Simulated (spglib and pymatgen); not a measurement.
```yaml
crystal:
  lattice:
    - [1.98824, 1.14791, 6.50637]
    - [-1.98824, 1.14791, 6.50637]
    - [0.00000, -2.29582, 6.50637]
  atoms:
    - { symbol: Sm, position: [0.50000, 0.50000, 0.50000] }
    - { symbol: Gd, position: [0.00000, 0.00000, 0.00000] }
    - { symbol: S, position: [0.74821, 0.74821, 0.74821] }
    - { symbol: S, position: [0.25179, 0.25179, 0.25179] }
```

Give the reciprocal lattice vectors (with 2π) and the volume of the Brillouin zone.

rows in 1/Å:
```
 1.5801   0.9123   0.3219
-1.5801   0.9123   0.3219
 0.0000  -1.8245   0.3219
```

Zone volume 2.784 Å⁻³.

How many irreducible k-points remain of a Γ-centred 13×13×13 mesh, with time reversal?

231 of 2197.

The structure is the DFT-relaxed one (GGA, GGA+U or r2SCAN) of Materials Project entry mp-1219007. Worked out with spglib and pymatgen to 0.01 Å.
